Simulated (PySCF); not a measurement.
Gas-phase reaction: BH2 + 2 C2H4 ⇌ B(CH3)3 + CH

Energies from PySCF, thermal terms from the rigid-rotor harmonic-oscillator model, ideal gas at 1 bar. S°(298 K) at PBE0/def2-TZVP differs from the NASA 1993 table for BH2 (+14 J/mol/K); whether the harmonic model or the table's entry is off was not settled. † marks an energy on the PBE0/def2-TZVP geometry and frequencies; other levels use their own. Open shells (unrestricted): BH2 (multiplicity 2), CH (multiplicity 2, electronic degeneracy 4); the rest are closed-shell singlets. Spin-orbit splitting is ignored; it lowers the true energy and changes the entropy of CH. Methyl groups turn as free rotors in B(CH3)3. The harmonic model lacks anharmonicity and excited electronic states, which grow with temperature; levels with a mode under 35 cm⁻¹ are left out. Warning, spin contamination: CH (M06-2X/def2-TZVP†, PBE/def2-SVP, PBE0/def2-QZVP†, PBE0/def2-SVP†).

ΔH° and ΔS° at 298 K: M06-2X/def2-TZVP† 53 kJ, -131 J/K; PBE/def2-SVP 61 kJ, -132 J/K; PBE0/def2-QZVP† 46 kJ, -131 J/K; PBE0/def2-SVP† 37 kJ, -131 J/K.

Question: With the heat capacities included, give log10 K (1 bar) at 800, 1000, 1400, 1600, 2000 K from M06-2X/def2-TZVP†, PBE/def2-SVP, PBE0/def2-QZVP†, PBE0/def2-SVP†.

Answer: 
```tsv
T (K)	M06-2X/def2-TZVP†	PBE/def2-SVP	PBE0/def2-QZVP†	PBE0/def2-SVP†
800	-10.2	-10.8	-9.8	-9.2
1000	-9.5	-9.9	-9.1	-8.6
1400	-8.6	-8.9	-8.4	-8.0
1600	-8.3	-8.6	-8.1	-7.8
2000	-7.9	-8.1	-7.7	-7.5
```
